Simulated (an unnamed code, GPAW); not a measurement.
# Ballistic transport through a Fe chain with two Ti atoms in line, from relaxation to T(E), part 3 of 4

Wanted: T(E) of a Fe chain with two Ti atoms in line at a relaxed geometry in two programs, beside the unrelaxed structure.

GPAW 26.7.0 and the unnamed code; unnamed-code plane waves; relaxation of the junction with the lead ends held; PAW set soft_1 (the session's first sound run).

So far, conductance of the perfect lead (G₀): step 3 (plane-wave reference (PBE)) 2.99.

## (4) Double-zeta polarised basis

Localised orbitals split the wire into layers that couple to their neighbours alone, which is what the Green's function method needs; double zeta with polarisation is the usual level for numbers.

This step: GPAW LCAO, PAW setups; Landauer transmission from Green's functions with principal layers (ASE), zero bias (GPAW 26.7.0).

File run.py:

```python
import json
import numpy as np
from ase import Atoms
from ase.transport.calculators import TransportCalculator
from gpaw import GPAW, FermiDirac
from gpaw.lcao.tools import get_lcao_hamiltonian
from scipy.linalg import eigh

# The junction with lead layers at both ends, along the third cell vector
device = Atoms(
    ['Fe', 'Fe', 'Fe', 'Fe', 'Fe', 'Fe', 'Ti', 'Ti', 'Fe', 'Fe', 'Fe', 'Fe', 'Fe', 'Fe'],
    positions=[
        [4.50000, 4.50000, 1.13000],
        [4.50000, 4.50000, 3.39000],
        [4.50000, 4.50000, 5.65000],
        [4.50000, 4.50000, 7.91000],
        [3.96489, 3.35480, 9.65891],
        [4.12789, 3.72046, 12.24583],
        [4.14843, 3.77428, 13.87598],
        [4.18507, 3.87528, 17.33515],
        [4.20042, 3.92074, 18.96606],
        [4.24564, 4.03160, 21.60711],
        [4.50000, 4.50000, 23.75780],
        [4.50000, 4.50000, 26.01780],
        [4.50000, 4.50000, 28.27780],
        [4.50000, 4.50000, 30.53780]],
    cell=[[9.0, 0.0, 0.0], [0.0, 9.0, 0.0], [0.0, 0.0, 31.6678]],
    pbc=True,
    magmoms=[3.0, 3.0, 3.0, 3.0, 3.0, 3.0, 0.0, 0.0, 3.0, 3.0, 3.0, 3.0, 3.0, 3.0])

# One principal layer of the lead: the first 3 atoms of the device
lead = Atoms(
    ['Fe', 'Fe', 'Fe'],
    positions=[
        [4.50000, 4.50000, 1.13000],
        [4.50000, 4.50000, 3.39000],
        [4.50000, 4.50000, 5.65000]],
    cell=[[9.0, 0.0, 0.0], [0.0, 9.0, 0.0], [0.0, 0.0, 6.78]],
    pbc=True,
    magmoms=[3.0, 3.0, 3.0])

settings = dict(mode='lcao', basis='dzp', xc='PBE', h=0.18,
                occupations=FermiDirac(0.1), maxiter=250,
                mixer=dict(beta=0.05, nmaxold=8, weight=100.0),
                convergence=dict(density=0.0001))
energies = np.arange(-2, 2 + 1e-9, 0.025)
eta = 0.0001
n1, n2 = 1, 1
# k and -k transmit alike, so half of the mesh across the current serves
mesh = [(i, j) for i in range(n1) for j in range(n2) if (i, j) <= (-i % n1, -j % n2)]
weights = np.array([1 if (i, j) == (-i % n1, -j % n2) else 2 for i, j in mesh]) / (n1 * n2)

# [... helper functions left out ...]
fermi_lead = ground_state(lead, (1, 1, 17), 'lead.txt')
fermi_device = ground_state(device, (1, 1, 3), 'device.txt')
# [... loop over the mesh left out, but for ...]
        # Shift the lead onto the potential of the device's first layer
        shift = ((H[:, 0, 0] - H0[:, 0, 0]) / S0[0, 0]).real.mean()
# [...]
kT = 8.617333e-5 * 300
bias = [0.1, 0.2, 0.5, 1.0, 1.5, 2.0]
# [... integrals and printing left out ...]
```

The run is started by

```sh
> OMP_NUM_THREADS=1 OPENBLAS_NUM_THREADS=1 python run.py
```

Numbers of over 12 decimals in the logs are rounded to 6 here.

What it wrote:

```text
basis functions: device 238, principal layer 45
Fermi level: lead -1.7343 eV, device -1.7754 eV; lead shifted by -0.0004 eV
largest coupling past the next layer 5.77e-05 eV, largest misfit of the first layer 0.141 eV
  E-E_F (eV)   T up        T down      [channel counts left out]
    -2.000    8.6517e-02  1.7461e-01
    -1.975    9.7969e-02  1.8811e-01
    -1.950    1.1111e-01  2.0205e-01
    -1.925    1.2614e-01  2.1642e-01
    -1.900    1.4325e-01  2.3122e-01
    -1.875    1.6259e-01  2.4642e-01
    -1.850    1.8423e-01  2.6203e-01
    -1.825    2.0816e-01  2.7803e-01
    -1.800    2.3423e-01  2.9440e-01
    -1.775    2.6229e-01  3.1113e-01
    -1.750    2.9183e-01  3.2822e-01
    -1.725    3.2240e-01  3.4564e-01
    -1.700    3.5344e-01  3.6338e-01
    -1.675    3.8440e-01  3.8144e-01
    -1.650    4.1475e-01  3.9979e-01
    -1.625    4.4406e-01  4.1842e-01
[...]
1.825    3.0310e-01  7.2276e-01
     1.850    2.8823e-01  7.9355e-01
     1.875    2.7353e-01  8.7156e-01
     1.900    2.5821e-01  9.6183e-01
     1.925    2.4169e-01  6.2675e-01
     1.950    2.2326e-01  3.5182e-01
     1.975    2.0205e-01  1.9928e-01
     2.000    1.7693e-01  1.1485e-01
conductance at 300 K: 0.56129 G0 a cell; thermopower 9.118 uV/K
current from the zero-bias T(E) at 0.1 V: 4.3499 uA
current from the zero-bias T(E) at 0.2 V: 8.7195 uA
current from the zero-bias T(E) at 0.5 V: 22.552 uA
current from the zero-bias T(E) at 1.0 V: 49.281 uA
current from the zero-bias T(E) at 1.5 V: 79.531 uA
current from the zero-bias T(E) at 2.0 V: 111.69 uA
```

This step gave:

```
conductance                                    : 0.5613 G₀
largest coupling past the next principal layer : 5.77e-5 eV
largest misfit of the first principal layer    : 0.1408 eV
shift that aligns the lead                     : -3.98e-4 eV
basis functions of the junction                : 238
basis functions of a principal layer           : 45
transmission at the Fermi level, spin up       : 0.5531
transmission at the Fermi level, spin down     : 0.5740
```

Each spin. The transmission, zone mean by energy, zero at the Fermi level:

| energy (eV) | T, spin up | T, spin down |
| --- | --- | --- |
| -2.000 | 0.0865 | 0.175 |
| -1.800 | 0.234 | 0.294 |
| -1.600 | 0.472 | 0.437 |
| -1.400 | 0.620 | 0.598 |
| -1.375 | 0.624 | 0.620 |
| -1.200 | 0.170 | 0.720 |
| -1.125 | 0.827 | 0.743 |
| -1.000 | 0.929 | 0.977 |
| -0.950 | 0.955 | 0.964 |
| -0.800 | 0.770 | 0.948 |
| -0.600 | 0.684 | 0.988 |
| -0.575 | 0.669 | 0.989 |
| -0.400 | 0.593 | 0.943 |
| -0.200 | 0.554 | 0.820 |
| 0.000 | 0.553 | 0.574 |
| 0.200 | 0.590 | 0.464 |
| 0.400 | 0.672 | 0.623 |
| 0.600 | 0.805 | 0.609 |
| 0.800 | 0.954 | 0.620 |
| 0.925 | 0.998 | 0.463 |
| 1.000 | 0.986 | 0.453 |
| 1.200 | 0.791 | 0.558 |
| 1.375 | 0.802 | 1.55 |
| 1.400 | 0.745 | 0.890 |
| 1.600 | 0.453 | 0.991 |
| 1.800 | 0.316 | 0.728 |
| 2.000 | 0.177 | 0.115 |

Not self-consistent under bias; the bias window is split evenly. Table of current through one cell, from the zero-bias transmission by bias:

| bias (V) | current through one cell, from the zero-bias transmission (μA) |
| --- | --- |
| 0.100 | 4.35 |
| 0.200 | 8.72 |
| 0.500 | 22.6 |
| 1.000 | 49.3 |
| 1.500 | 79.5 |
| 2.000 | 112 |

Transmission of the three most open eigenchannels against energy, zero at the Fermi level:

| energy (eV) | channel 1 up | channel 2 up | channel 3 up | channel 1 down | channel 2 down | channel 3 down |
| --- | --- | --- | --- | --- | --- | --- |
| -2.0000 | 0.0865 | 3.1e-5 | 1.1e-5 | 0.175 | 0 | 0 |
| -1.7500 | 0.292 | 3.0e-5 | 1.4e-5 | 0.328 | 0 | 0 |
| -1.5000 | 0.566 | 5.7e-5 | 1.8e-5 | 0.516 | 0 | 0 |
| -1.2500 | 0.503 | 1.2e-4 | 2.1e-5 | 0.710 | 1.6e-7 | 1.4e-9 |
| -1.0000 | 0.929 | 0 | 0 | 0.977 | 3.4e-5 | 8.6e-6 |
| -0.7500 | 0.806 | 0 | 0 | 0.960 | 7.7e-5 | 4.1e-5 |
| -0.5000 | 0.639 | 0 | 0 | 0.979 | 1.5e-4 | 9.1e-5 |
| -0.2500 | 0.560 | 0 | 0 | 0.857 | 1.8e-4 | 1.2e-4 |
| 0.0000 | 0.553 | 0 | 0 | 0.574 | 2.2e-4 | 7.0e-5 |
| 0.2500 | 0.606 | 0 | 0 | 0.493 | 7.3e-4 | 4.0e-4 |
| 0.5000 | 0.733 | 0 | 0 | 0.614 | 7.8e-4 | 4.0e-4 |
| 0.7500 | 0.921 | 0 | 0 | 0.581 | 0.00107 | 4.1e-4 |
| 1.0000 | 0.986 | 0 | 0 | 0.450 | 0.00219 | 3.7e-4 |
| 1.2500 | 0.702 | 0 | 0 | 0.609 | 3.9e-4 | 9.0e-6 |
| 1.5000 | 0.558 | 0 | 0 | 0.765 | 0.0304 | 0.0155 |
| 1.7500 | 0.347 | 0 | 0 | 0.615 | 0.0376 | 0.0158 |
| 2.0000 | 0.177 | 0 | 0 | 0.115 | 9.3e-10 | 3.0e-11 |

Site moment by atom:

| atom | site moment (μB) |
| --- | --- |
| Fe1 | 3.11 |
| Fe2 | 3.10 |
| Fe3 | 3.07 |
| Fe4 | 2.96 |
| Fe5 | 3.03 |
| Fe6 | -0.08 |
| Ti7 | 0.05 |
| Ti8 | 0.00 |
| Fe9 | -0.01 |
| Fe10 | 3.13 |
| Fe11 | 3.07 |
| Fe12 | 3.11 |
| Fe13 | 3.10 |
| Fe14 | 3.10 |

At the Fermi level T is 0.564 against 0.535 in plane waves. Couplings past the next layer reach 5.8e-5 eV, small enough to drop; the matrix elements of the cell's first layer differ from the bulk lead's by up to 0.14 eV. That layer keeps its own values in the calculation, and only beyond it is the lead taken as perfect. The Fermi levels of lead and junction count from different zeros of potential, one for each periodic cell; with both set to zero, the small remaining shift is what aligns them. By hand: G = 0.5613 × 77.48 μS = 43.5 μS, a resistance of 23.0 kΩ; at 0.1 V a linear junction would pass 4.35 μA, and the integral over the bias window gives 4.35 μA.

## (5) GPAW, szp: basis = "szp(dzp)"

The second zeta is dropped, the polarisation orbitals stay.

Changes to run.py since step 4:

```diff
@@ -41,3 +41,3 @@
 
-settings = dict(mode='lcao', basis='dzp', xc='PBE', h=0.18,
+settings = dict(mode='lcao', basis='szp(dzp)', xc='PBE', h=0.18,
                 occupations=FermiDirac(0.1), maxiter=250,
```

What it wrote:

```text
basis functions: device 140, principal layer 27
Fermi level: lead -0.0826 eV, device -0.4200 eV; lead shifted by 0.0143 eV
largest coupling past the next layer 5.85e-05 eV, largest misfit of the first layer 0.061 eV
  E-E_F (eV)   T up        T down      [channel counts left out]
    -2.000    1.8913e-01  2.5429e-01
    -1.975    2.0962e-01  2.7048e-01
    -1.950    2.3269e-01  2.8757e-01
[...]
1.975    9.0596e-01  1.1399e+00
     2.000    8.8045e-01  9.0733e-01
conductance at 300 K: 0.34057 G0 a cell; thermopower 0.155 uV/K
current from the zero-bias T(E) at 0.1 V: 2.644 uA
current from the zero-bias T(E) at 0.2 V: 5.3203 uA
current from the zero-bias T(E) at 0.5 V: 13.89 uA
current from the zero-bias T(E) at 1.0 V: 31.479 uA
current from the zero-bias T(E) at 1.5 V: 56.243 uA
current from the zero-bias T(E) at 2.0 V: 86.145 uA
```

Numbers from this step:

| Item | Value |
| --- | --- |
| conductance | 0.3406 G₀ |
| largest coupling past the next principal layer | 5.85e-5 eV |
| largest misfit of the first principal layer | 0.06055 eV |
| shift that aligns the lead | 0.01433 eV |
| basis functions of the junction | 140 |
| basis functions of a principal layer | 27 |
| transmission at the Fermi level, spin up | 0.3554 |
| transmission at the Fermi level, spin down | 0.3220 |

Each spin. Transmission, zone mean against energy, zero at the Fermi level:

| energy (eV) | T, spin up | T, spin down |
| --- | --- | --- |
| -2.000 | 0.189 | 0.254 |
| -1.900 | 0.284 | 0.325 |
| -1.800 | 0.404 | 0.410 |
| -1.700 | 0.507 | 0.509 |
| -1.600 | 0.562 | 0.618 |
| -1.500 | 0.583 | 0.731 |
| -1.400 | 0.397 | 0.836 |
| -1.300 | 0.547 | 0.922 |
| -1.200 | 0.769 | 0.977 |
| -1.175 | 0.774 | 0.986 |
| -1.100 | 0.604 | 0.992 |
| -1.000 | 0.905 | 0.968 |
| -0.975 | 0.992 | 0.954 |
| -0.900 | 0.708 | 0.907 |
| -0.800 | 0.405 | 0.834 |
| -0.700 | 0.296 | 0.755 |
| -0.600 | 0.253 | 0.688 |
| -0.500 | 0.237 | 0.655 |
| -0.400 | 0.167 | 0.634 |
| -0.300 | 0.256 | 0.574 |
| -0.200 | 0.278 | 0.474 |
| -0.100 | 0.310 | 0.385 |
| 0.000 | 0.355 | 0.322 |
| 0.100 | 0.415 | 0.276 |
| 0.200 | 0.493 | 0.251 |
| 0.300 | 0.591 | 0.236 |
| 0.400 | 0.704 | 0.262 |
| 0.500 | 0.821 | 0.475 |
| 0.600 | 0.915 | 0.596 |
| 0.700 | 0.962 | 0.719 |
| 0.750 | 0.819 | 1.50 |
| 0.800 | 0.686 | 1.09 |
| 0.850 | 0.799 | 0.847 |
| 0.900 | 0.782 | 0.692 |
| 1.000 | 0.700 | 0.850 |
| 1.100 | 0.612 | 0.469 |
| 1.200 | 0.535 | 0.492 |
| 1.300 | 0.475 | 0.608 |
| 1.400 | 0.427 | 0.701 |
| 1.500 | 0.380 | 0.722 |
| 1.600 | 0.280 | 1.07 |
| 1.700 | 0.0906 | 2.04 |
| 1.800 | 0.827 | 1.65 |
| 1.900 | 0.898 | 1.57 |
| 1.950 | 0.915 | 1.35 |
| 2.000 | 0.880 | 0.907 |

The conductance, 0.341 G₀, lies 39 % below that of the dzp run.

## (6) GPAW, sz: basis = "sz(dzp)"

One function for each valence shell of the setup, as for a first survey of a large system.

Changes to run.py since step 5:

```diff
@@ -41,3 +41,3 @@
 
-settings = dict(mode='lcao', basis='szp(dzp)', xc='PBE', h=0.18,
+settings = dict(mode='lcao', basis='sz(dzp)', xc='PBE', h=0.18,
                 occupations=FermiDirac(0.1), maxiter=250,
```

What it wrote:

```text
basis functions: device 98, principal layer 18
Fermi level: lead 0.2384 eV, device -0.1440 eV; lead shifted by 0.0049 eV
largest coupling past the next layer 5.86e-05 eV, largest misfit of the first layer 0.103 eV
  E-E_F (eV)   T up        T down      [channel counts left out]
    -2.000    2.4099e-01  3.3647e-01
    -1.975    2.7575e-01  3.6143e-01
    -1.950    3.1500e-01  3.8783e-01
[...]
1.975    9.1745e-01  6.1813e-01
     2.000    8.8377e-01  4.3576e-01
conductance at 300 K: 0.27331 G0 a cell; thermopower -5.362 uV/K
current from the zero-bias T(E) at 0.1 V: 2.1228 uA
current from the zero-bias T(E) at 0.2 V: 4.2785 uA
current from the zero-bias T(E) at 0.5 V: 11.317 uA
current from the zero-bias T(E) at 1.0 V: 27.901 uA
current from the zero-bias T(E) at 1.5 V: 53.281 uA
current from the zero-bias T(E) at 2.0 V: 80.423 uA
```

This step gave:

```
conductance                                    : 0.2733 G₀
largest coupling past the next principal layer : 5.86e-5 eV
largest misfit of the first principal layer    : 0.1033 eV
shift that aligns the lead                     : 0.004929 eV
basis functions of the junction                : 98
basis functions of a principal layer           : 18
transmission at the Fermi level, spin up       : 0.3365
transmission at the Fermi level, spin down     : 0.2066
```

The conductance, 0.273 G₀, lies 51 % below that of the dzp run.

## (7) revPBE in the dzp basis: xc = "revPBE"

Back in the dzp basis, the functional changes from PBE to revPBE, to set the spread between functionals beside that between bases.

Changes to run.py since step 6:

```diff
@@ -41,3 +41,3 @@
 
-settings = dict(mode='lcao', basis='sz(dzp)', xc='PBE', h=0.18,
+settings = dict(mode='lcao', basis='dzp', xc='revPBE', h=0.18,
                 occupations=FermiDirac(0.1), maxiter=250,
```

What it wrote:

```text
basis functions: device 238, principal layer 45
Fermi level: lead -1.5892 eV, device -1.6445 eV; lead shifted by 0.0065 eV
largest coupling past the next layer 6.15e-05 eV, largest misfit of the first layer 0.195 eV
  E-E_F (eV)   T up        T down      [channel counts left out]
    -2.000    8.6886e-02  1.8043e-01
    -1.975    9.9467e-02  1.9433e-01
    -1.950    1.1403e-01  2.0865e-01
[...]
1.975    1.6841e-01  1.2993e-01
     2.000    1.4114e-01  6.8654e-02
conductance at 300 K: 0.53579 G0 a cell; thermopower 9.486 uV/K
current from the zero-bias T(E) at 0.1 V: 4.1465 uA
current from the zero-bias T(E) at 0.2 V: 8.3073 uA
current from the zero-bias T(E) at 0.5 V: 21.629 uA
current from the zero-bias T(E) at 1.0 V: 47.935 uA
current from the zero-bias T(E) at 1.5 V: 77.917 uA
current from the zero-bias T(E) at 2.0 V: 109.94 uA
```

Numbers from this step:

```yaml
conductance: 0.5358 G₀
largest_coupling_past_the_next_principal_layer: 6.15e-5 eV
largest_misfit_of_the_first_principal_layer: 0.1947 eV
shift_that_aligns_the_lead: 0.006463 eV
basis_functions_of_the_junction: 238
basis_functions_of_a_principal_layer: 45
transmission_at_the_fermi_level_spin_up: 0.5493
transmission_at_the_fermi_level_spin_down: 0.5641
```

Each spin. The transmission, zone mean by energy, zero at the Fermi level:

| energy (eV) | T, spin up | T, spin down |
| --- | --- | --- |
| -2.000 | 0.0869 | 0.180 |
| -1.900 | 0.150 | 0.238 |
| -1.800 | 0.249 | 0.302 |
| -1.700 | 0.366 | 0.371 |
| -1.600 | 0.472 | 0.444 |
| -1.500 | 0.555 | 0.521 |
| -1.425 | 0.585 | 0.582 |
| -1.400 | 0.583 | 0.603 |
| -1.300 | 0.434 | 0.693 |
| -1.200 | 0.687 | 0.713 |
| -1.175 | 0.874 | 0.718 |
| -1.100 | 0.807 | 0.742 |
| -1.000 | 0.951 | 0.838 |
| -0.975 | 0.956 | 0.996 |
| -0.900 | 0.920 | 0.939 |
| -0.800 | 0.842 | 0.941 |
| -0.700 | 0.750 | 0.968 |
| -0.600 | 0.679 | 0.987 |
| -0.500 | 0.631 | 0.978 |
| -0.400 | 0.590 | 0.934 |
| -0.300 | 0.565 | 0.867 |
| -0.200 | 0.551 | 0.782 |
| -0.100 | 0.545 | 0.662 |
| 0.000 | 0.549 | 0.564 |
| 0.100 | 0.563 | 0.377 |
| 0.200 | 0.587 | 0.405 |
| 0.300 | 0.623 | 0.521 |
| 0.400 | 0.672 | 0.588 |
| 0.500 | 0.734 | 0.596 |
| 0.600 | 0.808 | 0.583 |
| 0.700 | 0.888 | 0.596 |
| 0.800 | 0.958 | 0.509 |
| 0.900 | 0.997 | 0.474 |
| 0.925 | 0.999 | 0.459 |
| 1.000 | 0.983 | 0.447 |
| 1.100 | 0.907 | 0.482 |
| 1.200 | 0.772 | 0.552 |
| 1.300 | 0.468 | 0.719 |
| 1.350 | 0.712 | 1.93 |
| 1.375 | 0.772 | 0.959 |
| 1.400 | 0.702 | 0.841 |
| 1.500 | 0.537 | 0.897 |
| 1.600 | 0.434 | 1.03 |
| 1.700 | 0.365 | 0.758 |
| 1.800 | 0.295 | 0.638 |
| 1.900 | 0.231 | 0.821 |
| 2.000 | 0.141 | 0.0687 |

The conductance, 0.536 G₀, lies 4.5 % below that of the dzp run.

## (8) Without the relaxation: geometry = "as built"

The dzp basis with PBE on the structure as first built shows what the relaxation was worth.

Changes to run.py since step 7:

```diff
@@ -16,8 +16,8 @@
         [4.50000, 4.50000, 7.91000],
-        [3.96489, 3.35480, 9.65891],
-        [4.12789, 3.72046, 12.24583],
-        [4.14843, 3.77428, 13.87598],
-        [4.18507, 3.87528, 17.33515],
-        [4.20042, 3.92074, 18.96606],
-        [4.24564, 4.03160, 21.60711],
+        [4.50000, 4.50000, 10.17000],
+        [4.50000, 4.50000, 12.43000],
+        [4.50000, 4.50000, 14.68390],
+        [4.50000, 4.50000, 16.98390],
+        [4.50000, 4.50000, 19.23780],
+        [4.50000, 4.50000, 21.49780],
         [4.50000, 4.50000, 23.75780],
@@ -41,3 +41,3 @@
 
-settings = dict(mode='lcao', basis='dzp', xc='revPBE', h=0.18,
+settings = dict(mode='lcao', basis='dzp', xc='PBE', h=0.18,
                 occupations=FermiDirac(0.1), maxiter=250,
```

What it wrote:

```text
basis functions: device 238, principal layer 45
Fermi level: lead -1.7343 eV, device -1.8725 eV; lead shifted by 0.0207 eV
largest coupling past the next layer 5.77e-05 eV, largest misfit of the first layer 0.110 eV
  E-E_F (eV)   T up        T down      [channel counts left out]
    -2.000    7.6291e-01  7.7376e-01
    -1.975    7.8228e-01  7.8040e-01
    -1.950    8.0126e-01  7.8684e-01
[...]
1.975    2.1387e-01  8.1602e-01
     2.000    1.3427e-01  8.8598e-01
conductance at 300 K: 1.8412 G0 a cell; thermopower -1.645 uV/K
current from the zero-bias T(E) at 0.1 V: 14.365 uA
current from the zero-bias T(E) at 0.2 V: 29.263 uA
current from the zero-bias T(E) at 0.5 V: 79.116 uA
current from the zero-bias T(E) at 1.0 V: 174.31 uA
current from the zero-bias T(E) at 1.5 V: 264.62 uA
current from the zero-bias T(E) at 2.0 V: 335.86 uA
```

This step gave:

- conductance: 1.841 G₀
- largest coupling past the next principal layer: 5.77e-5 eV
- largest misfit of the first principal layer: 0.1096 eV
- shift that aligns the lead: 0.02069 eV
- transmission at the Fermi level, spin up: 0.4055
- transmission at the Fermi level, spin down: 3.225

Each spin. The transmission, zone mean by energy, zero at the Fermi level:

| energy (eV) | T, spin up | T, spin down |
| --- | --- | --- |
| -2.000 | 0.763 | 0.774 |
| -1.900 | 0.837 | 0.799 |
| -1.800 | 0.900 | 0.822 |
| -1.700 | 0.946 | 0.842 |
| -1.600 | 0.976 | 0.860 |
| -1.500 | 0.995 | 0.876 |
| -1.400 | 1.01 | 0.891 |
| -1.350 | 1.01 | 0.898 |
| -1.300 | 1.00 | 0.905 |
| -1.200 | 0.982 | 2.56 |
| -1.100 | 0.982 | 1.50 |
| -1.000 | 0.992 | 2.00 |
| -0.900 | 0.998 | 2.90 |
| -0.800 | 0.999 | 2.96 |
| -0.700 | 0.995 | 2.94 |
| -0.600 | 0.982 | 2.95 |
| -0.500 | 0.959 | 2.98 |
| -0.400 | 0.923 | 3.02 |
| -0.300 | 0.864 | 3.05 |
| -0.200 | 0.771 | 3.09 |
| -0.100 | 0.625 | 3.14 |
| 0.000 | 0.405 | 3.22 |
| 0.100 | 0.141 | 4.08 |
| 0.200 | 4.6e-5 | 5.28 |
| 0.300 | 0.129 | 5.62 |
| 0.400 | 0.375 | 5.74 |
| 0.425 | 0.432 | 5.87 |
| 0.500 | 0.576 | 5.38 |
| 0.600 | 0.707 | 4.98 |
| 0.700 | 0.788 | 4.09 |
| 0.800 | 0.838 | 2.91 |
| 0.900 | 0.869 | 2.56 |
| 1.000 | 0.887 | 2.28 |
| 1.100 | 0.897 | 2.04 |
| 1.200 | 0.899 | 1.84 |
| 1.300 | 0.896 | 1.63 |
| 1.400 | 0.885 | 1.40 |
| 1.500 | 0.865 | 1.11 |
| 1.600 | 0.830 | 0.958 |
| 1.700 | 0.768 | 0.852 |
| 1.800 | 0.655 | 0.483 |
| 1.900 | 0.447 | 0.236 |
| 2.000 | 0.134 | 0.886 |

The conductance, 1.84 G₀, lies 228 % above that of the dzp run.

## (9) Cost and result by level

Times are wall times on the hardware named with each run. Results by setting:

| no. | run | conductance (G₀) | time | memory (GiB) |
| --- | --- | --- | --- | --- |
| 1 | pw PBE | 0.5337 | 22 min | 5.9 |
| 2 | dzp | 0.5613 | – | – |
| 3 | szp | 0.3406 | – | – |
| 4 | sz | 0.2733 | – | – |
| 5 | dzp revPBE | 0.5358 | – | – |
| 6 | asbuilt | 1.841 | – | – |

(Part 3 of 4 ends here.)

[Logs are printed without paths, hosts, clocks, repeated set-up lines and the standing remarks that a program may print on its own settings, such as how far it seeks lower states.]

[Hosts, paths, dates, database ids (printed as entryN), source tags and the programs' standing remarks are cut or masked in the printed files.]
